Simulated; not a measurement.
# GeS: one structure

GeS: cubic, a = 3.3304 Å, b = 3.3304 Å, c = 3.3304 Å, α = 90.00°, β = 90.00°, γ = 90.00°.

Problem. Compute d for (1 -2 1) and (230) and their interplanar angle.

Solution. d(1 -2 1) = 1.360 Å, d(230) = 0.924 Å, angle between normals 116.9°; both lie in the zone [-3 2 7].

Problem. Give the spacings of the planes (1 -1 3) and (212) and the angle between them.

Solution. d(1 -1 3) = 1.004 Å, d(212) = 1.110 Å, angle between normals 45.3°; both lie in the zone [-5 4 3].

Problem. Give the spacings of the planes (3 1 -2) and (3 0 -2) and the angle between them.

Solution. d(3 1 -2) = 0.890 Å, d(3 0 -2) = 0.924 Å, angle between normals 15.5°; both lie in the zone [-2 0 -3].

The structure was relaxed: PBE, not spin-polarised, no dispersion term. The cell is a decorated prototype, which may or may not be a known phase. By spglib and pymatgen, symprec 0.01 Å.
